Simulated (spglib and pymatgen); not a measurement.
Space group P6₃/mmc (No. 194); a = b = 5.2555 Å, c = 8.6030 Å, α = β = 90.00°, γ = 120.00°

```
atom  site  symmetry       x       y       z
----  ----  --------  ------  ------  ------
Hf      4f       3m.  0.3333  0.6667  0.0617
Re      2a      -3m.  0.0000  0.0000  0.0000
Re      6h       mm2  0.3441  0.1721  0.2500
```

Q: Compute the powder pattern for neutron radiation (λ = 1.5401 Å).

A: Simulated powder pattern, neutron, λ = 1.5401 Å (kinematic, ideal powder, no thermal factors, coherent scattering alone; the 30 strongest lines at most, above 1 %, up to 2θ = 90°):

```tsv
2θ (°)	d (Å)	I/Imax (%)	hkl
19.48	4.551	5.8	(1 0 -1 0)
20.63	4.302	3.7	(0002)
22.07	4.023	4.5	(1 0 -1 1)
34.08	2.628	19	(1 1 -2 0)
37.01	2.426	59	(1 0 -1 3)
39.56	2.276	9.0	(2 0 -2 0)
40.17	2.242	100	(1 1 -2 2)
40.98	2.200	93	(2 0 -2 1)
41.96	2.151	25	(0004)
45.02	2.012	29	(2 0 -2 2)
46.66	1.945	14	(1 0 -1 4)
51.19	1.783	10	(2 0 -2 3)
53.18	1.720	4.9	(2 1 -3 0)
61.00	1.517	6.8	(3 0 -3 0)
62.93	1.475	40	(2 1 -3 3)
64.97	1.434	7.4	(0006)
65.12	1.431	46	(3 0 -3 2)
68.26	1.372	65	(2 0 -2 5)
68.54	1.368	5.9	(1 0 -1 6)
69.95	1.343	24	(2 1 -3 4)
71.76	1.314	62	(2 2 -4 0)
78.54	1.217	2.8	(2 1 -3 5)
78.81	1.213	33	(2 0 -2 6)
80.93	1.187	8.0	(1 0 -1 7)
83.60	1.155	33	(3 1 -4 3)
85.18	1.138	2.8	(4 0 -4 0)
86.10	1.128	31	(4 0 -4 1)
86.75	1.121	51	(2 2 -4 4)
88.72	1.101	4.4	(2 1 -3 6)
88.86	1.100	11	(4 0 -4 2)
```

Structure: Materials Project mp-1689, relaxed with DFT. Analysis: spglib and pymatgen, 0.01 Å.
